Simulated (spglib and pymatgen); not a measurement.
Space group Pnma (No. 62); a = 5.6888 Å, b = 3.5673 Å, c = 6.2867 Å, α = β = γ = 90.00°

| atom | site | symmetry | x | y | z |
|---|---|---|---|---|---|
| Cr | 4c | .m. | 0.0017 | 0.2500 | 0.2167 |
| As | 4c | .m. | 0.2149 | 0.2500 | 0.5798 |

Problem. Compute the powder pattern for Fe Kα radiation (λ = 1.93735 Å).

Solution. Simulated powder pattern, Fe Kα, λ = 1.93735 Å (kinematic, ideal powder, no thermal factors, no anomalous dispersion; the 30 strongest lines at most, above 1 %, up to 2θ = 90°):

```tsv
2θ (°)	d (Å)	I/Imax (%)	hkl
36.39	3.103	4.3	(011)
39.82	2.844	1.6	(200)
41.23	2.751	48	(102)
41.66	2.724	100	(111)
43.90	2.591	2.1	(201)
51.64	2.224	7.3	(210)
52.80	2.179	15	(112)
54.68	2.109	39	(202)
55.03	2.097	76	(211)
59.03	1.966	4.3	(103)
64.49	1.815	11	(301)+(212)
64.84	1.807	46	(013)
65.79	1.784	26	(020)
70.08	1.687	3.0	(203)
73.25	1.624	6.0	(302)
73.55	1.618	13	(311)
78.86	1.525	3.3	(213)
79.50	1.515	8.7	(104)
80.67	1.497	15	(122)
81.91	1.478	1.4	(312)
85.86	1.422	7.7	(400)
87.09	1.406	1.0	(303)
88.01	1.394	1.4	(114)
88.59	1.387	1.4	(401)
89.52	1.376	5.7	(204)
```

The structure is the DFT-relaxed one (GGA, GGA+U or r2SCAN) of Materials Project entry mp-20717. By spglib and pymatgen, symprec 0.01 Å.
